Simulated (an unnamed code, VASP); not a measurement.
# AlSe: VASP beside the unnamed code

Aim: how closely do two programs agree when they are given the same cell, functional and k mesh? Of the first pair: The structure shown is the end of the unnamed-code relaxation below.

Program: the unnamed code. Level of theory: plane waves, with VASP 6.6.1 beside it; PBE with D3(BJ). Results are calculated unless marked as measured.

### Step 1. Starting point

The cell holds 8 atoms: 4 Al and 4 Se. Its edges and angles: a = 3.734 Å, b = 3.734 Å, c = 53.000 Å, α = 90.0°, β = 90.0°, γ = 120.0°. Vacuum lies along c.

### Step 2. The unnamed code: relaxation, PBE with D3(BJ)

The unnamed code runs on its PAW soft_1 files.

This run makes the geometry at which the two programs are then compared.

Input file input.yaml:

```yaml
crystal:
  lattice:
    - [3.78, 0.0, 0.0]
    - [-1.89, 3.2735760263, 0.0]
    - [0.0, 0.0, 53.0]
  atoms:
    - { symbol: Al, position: [0.3333333333, 0.6666666667, 0.4488679245] }
    - { symbol: Al, position: [0.3333333333, 0.6666666667, 0.4001886793] }
    - { symbol: Se, position: [0.6666666667, 0.3333333333, 0.470754717] }
    - { symbol: Se, position: [0.6666666667, 0.3333333333, 0.3783018868] }
    - { symbol: Al, position: [0.6666666667, 0.3333333333, 0.5998113207] }
    - { symbol: Al, position: [0.6666666667, 0.3333333333, 0.5511320755] }
    - { symbol: Se, position: [0.3333333333, 0.6666666667, 0.6216981132] }
    - { symbol: Se, position: [0.3333333333, 0.6666666667, 0.529245283] }
  periodic: [true, true, false]
kpoints:
  mp_grid: { grid: [6, 6, 1] }
hamiltonian:
  xc: pbe
  dispersion: d3bj
  pseudopotentials: { kind: paw, paw: { folder: soft_1 } }
scf:
  occupations: { method: fermi_dirac, width: 0.02 }
relax:
  f_tol: 0.01
  max_steps: 100
  cell: {}
```

On the command line:

```bash
$ dft run input.yaml --threads 4 --pin off --max-ram 17510MiB --backend cpu --events-out ev --progress --plain --runs-dir out
```

Numbers of over 12 decimals in the logs are rounded to 6 here.

Output:

```text
Engine: dft, aarch64-unknown-linux-gnu
Pseudopotentials: kind: paw
Pseudopotential: Al, paw, valence charge 3, recommended cutoff 420 eV (normal), soft_1/Al.paw
Pseudopotential: Se, paw, valence charge 16, recommended cutoff 420 eV (normal), soft_1/Se.paw
Functional definition: PBE
  parameter kappa = 0.804
  parameter beta = 0.066725
  exchange = pbe_x(kappa = kappa, mu = beta*pi^2/3)
  correlation = pbe_c(beta = beta)
Crystal: 8 atoms, lattice volume = 655.828 Å³
Basis set: ecut = 420 eV, 12873 PW (Γ), exchange–correlation on 54×54×720 points (8 copies of the dense FFT grid, shifted against one another)
Bands: 46, of which v1, the nominal top of the filled ones, is band 38 counted from 1 (37 counted from 0)
Symmetry: 12 space group operations
Space group: P-3m1 (ITA 164), of the structure as read, at distance tolerance 8.7e-5 Å
k-points: 7 of 36
Non-local potential: Al, projectors of the file, l = 0: 2, l = 1: 2, l = 2: 1
Non-local potential: Se, projectors of the file, l = 0: 2, l = 1: 2, l = 2: 3, l = 3: 1
PAW form: soft (Blöchl's): semilocal exchange-correlation on the pseudo side does not see the compensation charge
PAW one-centre angular grid: Al, 110 points (default); XC on 64 Gauss nodes
PAW one-centre angular grid: Se, 590 points (default); XC on 64 Gauss nodes
Initial density: superposition of atomic densities (neutral atoms: chi_scale 0, normalization atom)
Initial wavefunctions: pseudopotential atomic-orbital guess
Functional: x = pbe(κ = 0.804, μ = 0.219515), c = pbe(β = 0.066725)
SCF iter   1: F=—  HF=-24034.604130 eV  |F-HF|=—  |Δ(HF+E_count)|=         —  Δρ=1.80e-2  dr2=2.59e0  ethr=3.10e-3  ⟨swp⟩=12.4  Hψ=1679  notcnv=0
preconditioner: auto → Resta (q_TF=auto, 1.905 Å⁻¹)  ε∞=1.9  [insulator: Δε(μ)=1.750 eV  Ē_g=9.064 eV  σ=0.020 eV  W_gap=1.00  n_scr=32 (ndim 8)  ℏωp=8.7 eV  f_vac=0.682  D(μ)=0.00/eV (n_scr^D=0)  ε∞_Penn≈1.9  vacuum switching on, ρ_ref=6.0e-3 e/Å³]
SCF iter   2: F=—  HF=-24034.103423 eV  |F-HF|=—  |Δ(HF+E_count)|=   5.01e-1  Δρ=8.85e-3  dr2=5.15e-1  ethr=3.10e-3  ⟨swp⟩=2.4  Hψ=501  notcnv=0  defer=21
SCF iter   3: F=—  HF=-24034.041824 eV  |F-HF|=—  |Δ(HF+E_count)|=   6.16e-2  Δρ=2.64e-3  dr2=1.70e-1  ethr=6.78e-4  ⟨swp⟩=4.6  Hψ=710  notcnv=0  defer=21
SCF iter   4: F=—  HF=-24034.007282 eV  |F-HF|=—  |Δ(HF+E_count)|=   3.45e-2  Δρ=8.58e-4  dr2=8.90e-3  ethr=2.23e-4  ⟨swp⟩=4.4  Hψ=624  notcnv=0  defer=21
SCF iter   5: F=—  HF=-24034.007539 eV  |F-HF|=—  |Δ(HF+E_count)|=   2.56e-4  Δρ=3.29e-4  dr2=1.92e-3  ethr=1.17e-5  ⟨swp⟩=3.1  Hψ=608  notcnv=0  defer=21
SCF iter   6: F=—  HF=-24034.007644 eV  |F-HF|=—  |Δ(HF+E_count)|=   1.05e-4  Δρ=1.65e-4  dr2=7.47e-4  ethr=2.53e-6  ⟨swp⟩=2.9  Hψ=468  notcnv=0  defer=21
SCF iter   7: F=—  HF=-24034.007639 eV  |F-HF|=—  |Δ(HF+E_count)|=   5.38e-6  Δρ=7.48e-5  dr2=4.69e-5  ethr=9.82e-7  ⟨swp⟩=2.4  Hψ=405  notcnv=0  defer=21
SCF iter   8: F=—  HF=-24034.007727 eV  |F-HF|=—  |Δ(HF+E_count)|=   8.85e-5  Δρ=2.31e-5  dr2=9.16e-6  ethr=6.17e-8  ⟨swp⟩=3.0  Hψ=459  notcnv=0  defer=21
SCF iter   9: F=—  HF=-24034.007731 eV  |F-HF|=—  |Δ(HF+E_count)|=   3.79e-6  Δρ=4.86e-6  dr2=3.26e-7  ethr=1.21e-8  ⟨swp⟩=2.9  Hψ=440  notcnv=0  defer=21
SCF iter  10: F=-24034.007731 eV  HF=-24034.007731 eV  |F-HF|=4.72e-9  |Δ(HF+E_count)|=   1.63e-7  Δρ=1.24e-6  dr2=2.59e-8  ethr=1.32e-10  ⟨swp⟩=6.6  Hψ=1294  notcnv=0
SCF 1 converged in 10 iterations: F = -24034.007731 eV  dr2 = 2.59e-8
  greatest PAW one-centre occupation: 1.000 electrons in one spin orbital (limit 2), on the Se atom at site 7 (counted from 0), in its partial waves of l = 2
relax step   1: F+E_penalty+E_count = -24034.00773116 eV  Δ(F+E_penalty+E_count) = +0.000e0 eV  max|allowed force component| = 1.452e-1 eV/Å  Δτ_max = 0.0000 Å  P = -2.482 N/m  Ω = 655.828 Å³  fix = [c, alpha, beta]  reactions: c -0.000 N/m  (10 SCF iters, dr2 threshold 1.00e-7 eV, accepted)
[...]
relax step   4: F+E_penalty+E_count = -24034.03716923 eV  Δ(F+E_penalty+E_count) = -1.414e-3 eV  max|allowed force component| = 1.590e-2 eV/Å  Δτ_max = 0.0151 Å  P = -0.014 N/m  Ω = 640.268 Å³  energy of the carried Pulay correction = +4.225e-4 eV  fix = [c, alpha, beta]  reactions: c -0.000 N/m  (6 SCF iters, dr2 threshold 5.34e-7 eV, accepted)
[...]
relax step   5: F+E_penalty+E_count = -24034.03720320 eV  Δ(F+E_penalty+E_count) = -3.397e-5 eV  max|allowed force component| = 1.178e-3 eV/Å  Δτ_max = 0.0014 Å  P = +0.002 N/m  Ω = 639.991 Å³  energy of the carried Pulay correction = +4.301e-4 eV  fix = [c, alpha, beta]  reactions: c +0.000 N/m  (6 SCF iters, dr2 threshold 1.58e-8 eV, accepted)
[...]
relax step   6: F+E_penalty+E_count = -24034.03679135 eV  Δ(F+E_penalty+E_count) = +4.118e-4 eV  max|allowed force component| = 1.213e-3 eV/Å  Δτ_max = 0.0000 Å  P = -0.001 N/m  Ω = 639.991 Å³  fix = [c, alpha, beta]  reactions: c -0.000 N/m  stress off target by 1.38e-3 N/m on what of the cell is left free  SCF on the basis re-selected at this cell (its energy is not comparable with the rows above)  (7 SCF iters)
basis re-selected at this cell: Δ(F+E_penalty+E_count) = +4.118e-4 eV, ΔP = -0.004 N/m vs the last step (what re-selecting the basis moved, of the pressure what is left beyond the Pulay correction that the steps carried, after the strain that the cell walked since its last selection, with what the two solves' SCF thresholds leave and, on support functions, any second-order correction that the steps lacked; it is no measure of the basis error at this ecutwfc). The dense FFT grid was sized anew with the basis: this SCF ran on 25×25×360 points, the steps before it on 27×27×360, so part of this shift can come from that change (see relax.cell in the input reference). [rest of the remark cut]
SCF converged after 7 iterations
Free energy (F): -24034.036791 eV
Harris-Foulkes:  -24034.036791 eV  (|F-HF|=5.31e-10)
Internal energy: -24034.036791 eV  (E = F + TS)
E sigma→0 (E₀):  -24034.036791 eV
Fermi energy:    -4.781360 eV
--- Per-component energies (eV) ---
  E_band       = -2487.144674
  E_kinetic    = 533.135590
  E_local      = -350791.597055  (includes V_loc(G=0)·N_el)
  E_nonlocal   = -1377.836669
  E_hartree    = 175196.296298
  E_xc         = -490.851764
  E_vxc        = -477.547987  (∫ρ·V_xc dr)
  E_paw        = -10397.550533  (= ΣΔE_a)
  E_vpaw       = -765.889391  (= ΣTr[D̂ρ^β])
  E_aug_tail   = -0.001420  (compensation charges beyond the density's cutoff)
  E_ewald      = 163296.367725
  E_disp       = -1.998964  (pairwise vdW)
  E_smearing   = -0.000000  (= −TS)
  E_closure    = -0.000000  (closes the sum)
  Σ components = -24034.036791   (vs F -24034.036791, Δ=0.00e0)
--- Forces (eV/Å), atoms counted from 1 ---
  atom   1  Al     0.00000000    -0.00000000    -0.00063596
  atom   2  Al    -0.00000000    -0.00000000     0.00121344
  atom   3  Se     0.00000000     0.00000000     0.00013346
  atom   4  Se     0.00000000     0.00000000    -0.00027724
  atom   5  Al    -0.00000000     0.00000000    -0.00121344
  atom   6  Al     0.00000000     0.00000000     0.00063596
  atom   7  Se     0.00000000    -0.00000000     0.00027724
  atom   8  Se     0.00000000    -0.00000000    -0.00013346
  max |Σ_I F_I| component: 1.85e-17 eV/Å
--- 2D stress c σ (N/m, compression-positive) ---
       -0.001375      -0.000000      -0.000000
       -0.000000      -0.001375      -0.000000
       -0.000000      -0.000000      -0.000000
  P = ½ c Tr σ = -0.0014 N/m
--- Relaxed structure (5 steps of the walk, 5 accepted, 1 SCFs on fresh bases) ---
  F+E_penalty+E_count = -24034.03679135 eV   max|allowed force component| = 1.213e-3 eV/Å   (the final SCF, on the basis selected at the relaxed cell)
  cell:  # Å, volume = 639.9905 Å³
    - [3.734079, 0, 0]
    - [-1.867040, 3.233807, 0]
    - [0, 0, 53.0]
  atoms:
    - { symbol: Al, position: [0.333333, 0.666667, 0.447138] }
    - { symbol: Al, position: [0.333333, 0.666667, 0.398772] }
    - { symbol: Se, position: [0.666667, 0.333333, 0.469229] }
    - { symbol: Se, position: [0.666667, 0.333333, 0.376639] }
    - { symbol: Al, position: [0.666667, 0.333333, 0.601228] }
    - { symbol: Al, position: [0.666667, 0.333333, 0.552862] }
    - { symbol: Se, position: [0.333333, 0.666667, 0.623361] }
    - { symbol: Se, position: [0.333333, 0.666667, 0.530771] }
```

It took 19 s on 4 threads of Arm Neoverse V2, shared host; peak memory 1.1 GiB.

The column dr2 measures how far the density is from self-consistency, as an energy; F and HF (Harris–Foulkes) agree once it is small.

### Step 3. VASP: single point, PBE with D3(BJ), relaxed cell, pair 1

The same cell, functional, mesh and smearing now go to VASP, with its own data sets.

Lines of VASP's logs that name or quote its potential files are left out.

Input file INCAR:

```
SYSTEM = AlSe
PREC = Accurate
ENCUT = 400
EDIFF = 1E-06
NELM = 120
ISMEAR = -1
SIGMA = 0.02
LREAL = .FALSE.
ALGO = Normal
GGA = PE
IVDW = 12
NBANDS = 26
LORBIT = 11
LWAVE = .FALSE.
LCHARG = .FALSE.
ISIF = 2
LDIPOL = .TRUE.
IDIPOL = 3
DIPOL = 0.5 0.5 0.5
LVHAR = .TRUE.
LASPH = .TRUE.
GGA_COMPAT = .FALSE.
EFERMI = MIDGAP
NELMDL = -8
KPAR = 2
```

Input file POSCAR:

```
AlSe
1.0
    3.7340791903      0.0000000000      0.0000000000
   -1.8670395951      3.2338074385      0.0000000000
    0.0000000000      0.0000000000     53.0000000000
Al Se
4 4
Direct
    0.3333333333      0.6666666667      0.4471379557
    0.3333333333      0.6666666667      0.3987718657
    0.6666666666      0.3333333334      0.6012281343
    0.6666666666      0.3333333334      0.5528620443
    0.6666666666      0.3333333334      0.4692286404
    0.6666666666      0.3333333334      0.3766390698
    0.3333333333      0.6666666667      0.6233609302
    0.3333333333      0.6666666667      0.5307713596
```

Input file KPOINTS:

```
Automatic mesh
0
Gamma
6 6 1
0 0 0
```

PAW data sets: Al and Se (PBE family, release 64).

On the command line:

```bash
$ mpirun -np 2 vasp_std
```

Output:

```text
[banner, memory and clock lines left out]
running    2 mpi-ranks, on    1 nodes
 distrk:  each k-point on    1 cores,    2 groups
 distr:  one band on    1 cores,    1 groups

 POSCAR found type information on POSCAR AlSe
 POSCAR found :  2 types and       8 ions
 LDA part: xc-table for (Slater+PW92), standard interpolation
|                                                                             |
|           W    W    AA    RRRRR   N    N  II  N    N   GGGG   !!!           |
|           W    W   A  A   R    R  NN   N  II  NN   N  G    G  !!!           |
|           W    W  A    A  R    R  N N  N  II  N N  N  G       !!!           |
|           W WW W  AAAAAA  RRRRR   N  N N  II  N  N N  G  GGG   !            |
|           WW  WW  A    A  R   R   N   NN  II  N   NN  G    G                |
|           W    W  A    A  R    R  N    N  II  N    N   GGGG   !!!           |
|                                                                             |
|     One of the lattice vectors is very long (>50 A), but AMIN is rather     |
|     large. This can spoil convergence since charge sloshing might occur     |
|     along the long lattice vector. If problems with convergence are         |
|     observed, try to decrease AMIN to a smaller value (e.g. 0.01).          |
|     Note: This warning only applies if the self-consistency cycle is        |
|     used.                                                                   |
|                                                                             |

 POSCAR, INCAR and KPOINTS ok, starting setup
 FFT: planning ... GRIDC
 FFT: planning ... GRID_SOFT
 FFT: planning ... GRID
 WAVECAR not read
 entering main loop
       N       E                     dE             d eps       ncg     rms          rms(c)
DAV:   1     0.236479776454E+03    0.23648E+03   -0.94444E+03   380   0.778E+02
DAV:   2     0.261846379066E+00   -0.23622E+03   -0.22657E+03   562   0.162E+02
DAV:   3    -0.338792569413E+02   -0.34141E+02   -0.33877E+02   422   0.679E+01
DAV:   4    -0.352110822285E+02   -0.13318E+01   -0.13274E+01   486   0.163E+01
DAV:   5    -0.352489751762E+02   -0.37893E-01   -0.37841E-01   494   0.264E+00
DAV:   6    -0.352507825674E+02   -0.18074E-02   -0.18069E-02   540   0.605E-01
DAV:   7    -0.352508652680E+02   -0.82701E-04   -0.82676E-04   518   0.116E-01
DAV:   8    -0.352508683446E+02   -0.30766E-05   -0.30759E-05   478   0.211E-02    0.775E+00
DAV:   9    -0.347821880233E+02    0.46868E+00   -0.66572E-01   414   0.301E+00    0.476E+00
DAV:  10    -0.346641791980E+02    0.11801E+00   -0.59210E-01   418   0.296E+00    0.758E-01
DAV:  11    -0.346608720269E+02    0.33072E-02   -0.43591E-02   440   0.919E-01    0.307E-01
DAV:  12    -0.346609921145E+02   -0.12009E-03   -0.36248E-03   436   0.283E-01    0.131E-01
DAV:  13    -0.346608534716E+02    0.13864E-03   -0.82907E-04   434   0.128E-01    0.856E-02
DAV:  14    -0.346607759837E+02    0.77488E-04   -0.48421E-04   444   0.973E-02    0.347E-02
[...]
DAV:  19    -0.346612371034E+02   -0.62061E-04   -0.81664E-06   398   0.931E-03    0.770E-03
DAV:  20    -0.346612651049E+02   -0.28001E-04   -0.27766E-06   378   0.627E-03    0.370E-03
DAV:  21    -0.346613059246E+02   -0.40820E-04   -0.11892E-06   318   0.402E-03    0.156E-03
DAV:  22    -0.346613136815E+02   -0.77569E-05   -0.11704E-07   274   0.150E-03    0.147E-03
DAV:  23    -0.346613341669E+02   -0.20485E-04   -0.39555E-07   298   0.153E-03    0.738E-04
DAV:  24    -0.346613385183E+02   -0.43514E-05   -0.12250E-07   308   0.957E-04    0.424E-04
DAV:  25    -0.346613414357E+02   -0.29174E-05   -0.52136E-08   258   0.589E-04    0.224E-04
DAV:  26    -0.346613422457E+02   -0.80998E-06   -0.10428E-08   246   0.265E-04
   1 F= -.36660279E+02 E0= -.36660279E+02  d E =-.306986E-18
```

Parts of OUTCAR (step 3):

```text
ion  position               nearest neighbor table
   1  0.333  0.667  0.447-   5 2.45   5 2.45   5 2.45   2 2.56
   2  0.333  0.667  0.399-   6 2.45   6 2.45   6 2.45   1 2.56
   3  0.667  0.333  0.601-   7 2.45   7 2.45   7 2.45   4 2.56
   4  0.667  0.333  0.553-   8 2.45   8 2.45   8 2.45   3 2.56
   5  0.667  0.333  0.469-   1 2.45   1 2.45   1 2.45
   6  0.667  0.333  0.377-   2 2.45   2 2.45   2 2.45
   7  0.333  0.667  0.623-   3 2.45   3 2.45   3 2.45
   8  0.333  0.667  0.531-   4 2.45   4 2.45   4 2.45

  LATTYP: Found a hexagonal cell.
 ALAT       =     3.7340791903
 C/A-ratio  =    14.1935929312

 Subroutine GETGRP returns: Found 12 space group operations
 (whereof 12 operations were pure point group operations)

The static configuration has the point symmetry D_3d.

 Found      7 irreducible k-points:

   k-points           NKPTS =      7   k-points in BZ     NKDIM =      7   number of bands    NBANDS=     26

   dimension x,y,z NGX =    24 NGY =   24 NGZ =  350
   dimension x,y,z NGXF=    48 NGYF=   48 NGZF=  700

   ENCUT  =  400.0 eV  29.40 Ry    5.42 a.u.   6.09  6.09 86.43*2*pi/ulx,y,z

   NELECT =      36.0000    total number of electrons

 k-points in reciprocal lattice and weights: Automatic mesh
   0.00000000  0.00000000  0.00000000       0.028
   0.16666667 -0.00000000  0.00000000       0.167
   0.33333333 -0.00000000  0.00000000       0.167
   0.50000000 -0.00000000  0.00000000       0.083
   0.16666667  0.16666667  0.00000000       0.167
   0.33333333  0.16666667  0.00000000       0.333
   0.33333333  0.33333333  0.00000000       0.056

 dipolmoment           0.000000      0.000000     -0.000000 electrons x Angstroem

 average (electrostatic) potential at core
       1 -82.9384       2 -82.9274       3 -82.9274       4 -82.9384       5 -60.5911
       6 -60.5638       7 -60.5638       8 -60.5911

 E-fermi :  -2.0835

 k-point     1 :       0.0000    0.0000    0.0000
  band No.  band energies     occupation
    ...
     14      -3.8095      2.00000
     15      -3.7780      2.00000
     16      -3.7780      2.00000
     17      -3.6302      2.00000
     18      -2.9225      2.00000
     19      -0.2753      0.00000
     20       0.0976      0.00000
     21       0.4601      0.00000
     22       0.5407      0.00000
     23       1.9501      0.00000
    ...

 k-point     2 :       0.1667   -0.0000    0.0000
  band No.  band energies     occupation
    ...
     14      -4.2051      2.00000
     15      -4.1561      2.00000
     16      -4.1079      2.00000
     17      -3.3427      2.00000
     18      -2.8966      2.00000
     19       0.5045      0.00000
     20       0.6133      0.00000
     21       0.7930      0.00000
     22       0.9859      0.00000
     23       2.0044      0.00000
    ...

 k-point     3 :       0.3333   -0.0000    0.0000
  band No.  band energies     occupation
    ...
     14      -4.7713      2.00000
     15      -4.7091      2.00000
     16      -4.6460      2.00000
     17      -3.4584      2.00000
     18      -3.4428      2.00000
     19      -0.8958      0.00000
     20      -0.6186      0.00000
     21       0.3008      0.00000
     22       0.4244      0.00000
     23       1.3367      0.00000
    ...

 Edisp (eV)   -1.99894

  Total       0.03818     0.03818    -0.00172     0.00000     0.00000    -0.00000
  in kB       0.09559     0.09559    -0.00430     0.00000     0.00000    -0.00000
  external pressure =        0.06 kB  Pullay stress =        0.00 kB

  energy-cutoff  :      400.00
  volume of cell :      639.99
      direct lattice vectors                 reciprocal lattice vectors
     3.734079190  0.000000000  0.000000000     0.267803640  0.154616504  0.000000000
    -1.867039595  3.233807438  0.000000000     0.000000000  0.309233008  0.000000000
     0.000000000  0.000000000 53.000000000     0.000000000  0.000000000  0.018867925

 POSITION                                       TOTAL-FORCE (eV/Angst)
 -----------------------------------------------------------------------------------
     -0.00000      2.15587     23.69831         0.000000      0.000000     -0.006995
     -0.00000      2.15587     21.13491         0.000000     -0.000000      0.007427
      1.86704      1.07794     31.86509         0.000000      0.000000     -0.007427
      1.86704      1.07794     29.30169         0.000000     -0.000000      0.006995
      1.86704      1.07794     24.86912         0.000000     -0.000000      0.007854
      1.86704      1.07794     19.96187        -0.000000      0.000000     -0.008119
     -0.00000      2.15587     33.03813         0.000000     -0.000000      0.008119
     -0.00000      2.15587     28.13088        -0.000000      0.000000     -0.007854
 -----------------------------------------------------------------------------------
    total drift:                                0.000000     -0.000000     -0.000000

  FREE ENERGIE OF THE ION-ELECTRON SYSTEM (eV)
  ---------------------------------------------------
  free  energy   TOTEN  =       -36.6602790302 eV

  energy  without entropy=      -36.6602790302  energy(sigma->0) =      -36.66027903

 vacuum level on the upper side and lower side of the slab         2.706         2.706

 total charge
# of ion       s       p       d       tot
------------------------------------------
    1        0.415   0.353   0.000   0.768
    2        0.414   0.353   0.000   0.767
    3        0.414   0.353   0.000   0.767
    4        0.415   0.353   0.000   0.768
    5        1.458   2.426   0.030   3.914
    6        1.457   2.426   0.029   3.911
    7        1.457   2.426   0.029   3.911
    8        1.458   2.426   0.030   3.914
--------------------------------------------------
tot          7.488  11.117   0.117  18.721

[... 3 further parts left out ...]
```

### Step 4. Side by side

Known differences besides the potentials themselves: the unnamed code cuts the interaction across the vacuum, VASP repeats the sheet with a dipole correction (LDIPOL); the data sets hold 76 valence electrons in the unnamed code (on its PAW soft_1 files) and 36 in VASP; the cutoff is 420 eV in the unnamed code and 400 eV in VASP. Total energies have different zeros and are not compared.

Both answers:

```
              quantity  unnamed  VASP  difference
gap on the k mesh (eV)   1.629  1.626      +0.003
```

The largest component of a force difference here is 8 meV/Å. A gap on the mesh is an upper bound, since the band edges may lie between its points. Where the cell holds vacuum, a pressure given here is an average over it and none of the material.

[end of part 1 of 2]

[Lines on the potential files, build, host, timing and source positions are cut from VASP's logs without a mark.]

[Logs are printed without paths, hosts, clocks, repeated set-up lines and the standing remarks that a program may print on its own settings, such as how far it seeks lower states.]

[Hosts, paths, dates, database ids (printed as entryN), source tags and the programs' standing remarks are cut or masked in the printed files.]

[VASP runs that did not converge can be left out without a line of their own.]
